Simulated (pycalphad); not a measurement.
An equivalent pycalphad script:

```python
from pycalphad import Database, equilibrium, calculate, variables as v
import numpy as np
db = Database('COST507.tdb')
comps = ['ZN', 'CU', 'VA']
phases = ['BCC_B2', 'CUZN_GAMMA', 'FCC_A1', 'HCP_A3', 'HCP_ZN', 'LIQUID']
eq = equilibrium(db, comps, phases, {v.X('CU'): 0.735, v.T: np.arange(1450, 349, -50), v.P: 101325, v.N: 1}, output=['HM', 'SM'])
```

Computed with pycalphad from the COST 507 light-alloy database (1999), at 1 atm. No gas phase is included, though pure Zn would boil below 1450 K. The database dates from 1999; later assessments differ in places, in temperatures and in the compounds included. Phase fractions are per mole of atoms. Diffusion is slow at the low end, where real alloys seldom reach equilibrium.

Results at three of the temperatures:

```
T = 1450.00 K, P = 101325 Pa, N = 1 mol of atoms
G = -96455 J/mol, H = 37320 J/mol, S = 92.26 J/(mol K)  (SER reference)
chemical potentials (J/mol): Zn -128887, Cu -84762
phase             fraction      x(Zn)      x(Cu)
LIQUID              1.0000     0.2650     0.7350
```

```
T = 1200.00 K, P = 101325 Pa, N = 1 mol of atoms
G = -74335 J/mol, H = 18257 J/mol, S = 77.16 J/(mol K)  (SER reference)
chemical potentials (J/mol): Zn -100390, Cu -64941
phase             fraction      x(Zn)      x(Cu)
FCC_A1              1.0000     0.2650     0.7350
```

```
T = 1150.00 K, P = 101325 Pa, N = 1 mol of atoms
G = -70509 J/mol, H = 16768 J/mol, S = 75.89 J/(mol K)  (SER reference)
chemical potentials (J/mol): Zn -96033, Cu -61306
phase             fraction      x(Zn)      x(Cu)
FCC_A1              1.0000     0.2650     0.7350
```

Changes of the phase set, refined by bisection:

```
T (K)      phases above     phases below
------  ---------------  ---------------
1238.4           LIQUID  FCC_A1 + LIQUID
1210.0  FCC_A1 + LIQUID           FCC_A1
```

FCC_A1 is fcc. In Cu-Zn the hcp model also describes the ε phase near CuZn₄.
